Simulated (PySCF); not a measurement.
C₂H₉NOSi₂, SMILES N[Si@H]1OCC[SiH2]1. Atoms are numbered in the order given.

```xyz
15

N      2.2606    -0.3915     0.9119
Si     1.0981     0.0343    -0.2780
O      0.0753    -1.2290    -0.7461
C     -1.3127    -1.0253    -0.8739
C     -1.8781    -0.1337     0.2410
Si    -0.6987     1.3480     0.4536
H      1.9742    -0.6643     1.8449
H      3.1181    -0.8589     0.6398
H      1.8857     0.4921    -1.4593
H     -1.7981    -2.0155    -0.8604
H     -1.5444    -0.5744    -1.8590
H     -1.8787    -0.6905     1.1941
H     -2.9199     0.1519     0.0272
H     -0.6615     1.8541     1.8597
H     -1.0485     2.4789    -0.4627
```

Geometry optimised at PBE0-D3(BJ)/def2-SVP. The structure was generated by enumeration; whether it is a known compound was not checked. The values are those of a single conformer.

These are TDA-PBE0/def2-SVPD run with PySCF values and carry that method's errors.

Vertical excitations. Gas-phase values at a fixed geometry.

Computed UV-visible absorptions:
```csv
state,energy (eV),λ (nm),f,main pairs
S1,6.04,205,0.023,HOMO→LUMO 95 %
S2,6.38,194,0.031,HOMO→LUMO+1 91 %
S3,6.70,185,0.033,HOMO−1→LUMO 79 %
S4,6.86,181,0.013,HOMO−2→LUMO 77 %
S5,6.96,178,0.012,HOMO−1→LUMO+1 77 %
S6,7.04,176,0.018,HOMO→LUMO+2 79 %
T1,5.35,232,0,HOMO→LUMO 88 %
T2,5.77,215,0,HOMO→LUMO+1 83 %
```
Triplets are in the Tamm–Dancoff approximation.
